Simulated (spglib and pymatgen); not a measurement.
Simulated powder pattern, Fe Kα, λ = 1.93735 Å (kinematic, ideal powder, no thermal factors, no anomalous dispersion; the 14 strongest lines at most, above 1 %, up to 2θ = 90°):

| 2θ (°) | I/Imax (%) |
|---|---|
| 12.97 | 100 |
| 26.11 | 24 |
| 38.39 | 18 |
| 40.68 | 90 |
| 47.02 | 59 |
| 53.72 | 13 |
| 56.34 | 37 |
| 67.94 | 10 |
| 69.42 | 22 |
| 70.97 | 10 |
| 75.55 | 9.3 |
| 81.60 | 14 |
| 83.69 | 13 |
| 88.09 | 11 |

### Question
Pick the candidate that matches the pattern.
(A) ErNiC2, Amm2 (No. 38), a = 3.5233 Å, b = 4.4703 Å, c = 5.9502 Å, α = β = γ = 90.00°
(B) Er2B4C, Immm (No. 71), a = 3.2485 Å, b = 6.5620 Å, c = 7.4025 Å, α = β = γ = 90.00°
(C) Er2Mo2C3, C2/m (No. 12), a = 11.2212 Å, b = 3.3484 Å, c = 5.6202 Å, α = γ = 90.00°, β = 108.49°
(D) Er(AlC)3, P6₃/mmc (No. 194), a = b = 3.4023 Å, c = 17.1531 Å, α = β = 90.00°, γ = 120.00°

### Answer
D, Er(AlC)3, P6₃/mmc (No. 194), a = b = 3.4023 Å, c = 17.1531 Å, α = β = 90.00°, γ = 120.00°

Other candidates: Er2Mo2C3, DFT-relaxed, Materials Project mp-1077960; ErNiC2, DFT-relaxed, Materials Project mp-11723; Er2B4C, DFT-relaxed, Materials Project mp-1025246.

Coordinates from mp-1104636 of the Materials Project (computed, not measured). Worked out with spglib and pymatgen to 0.01 Å.
